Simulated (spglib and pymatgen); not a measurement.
Space group P4mm (No. 99); a = b = 4.490 Å, c = 10.638 Å, α = β = γ = 90.00°

```json
[
 {"atom": "La", "site": "1a", "symmetry": "4mm", "x": "0.0000", "y": "0.0000", "z": "0.7613"},
 {"atom": "Gd", "site": "1b", "symmetry": "4mm", "x": "0.5000", "y": "0.5000", "z": "0.2367"},
 {"atom": "Cu", "site": "1b", "symmetry": "4mm", "x": "0.5000", "y": "0.5000", "z": "0.6349"},
 {"atom": "Cu", "site": "1a", "symmetry": "4mm", "x": "0.0000", "y": "0.0000", "z": "0.3653"},
 {"atom": "Cu", "site": "2c", "symmetry": "2mm.", "x": "0.0000", "y": "0.5000", "z": "0.0015"},
 {"atom": "Sn", "site": "1b", "symmetry": "4mm", "x": "0.5000", "y": "0.5000", "z": "0.8744"},
 {"atom": "Sn", "site": "1a", "symmetry": "4mm", "x": "0.0000", "y": "0.0000", "z": "0.1281"},
 {"atom": "Sn", "site": "2c", "symmetry": "2mm.", "x": "0.0000", "y": "0.5000", "z": "0.4981"}
]
```

Problem. Decompose the zone-centre vibrations into irreducible representations and say which are IR or Raman active.

Solution. Point group 4mm, 10 atoms in the primitive cell, 30 modes. Γ = 8A1 + 2B1 + 10E. Acoustic: A1 + E. IR active: 7A1 + 9E. Raman active: 7A1 + 2B1 + 9E. Silent: none. (Labels as in phonopy's character tables, standard setting.)

Coordinates from mp-1223511 of the Materials Project (computed, not measured). (spglib and pymatgen; tolerance 0.01 Å.)
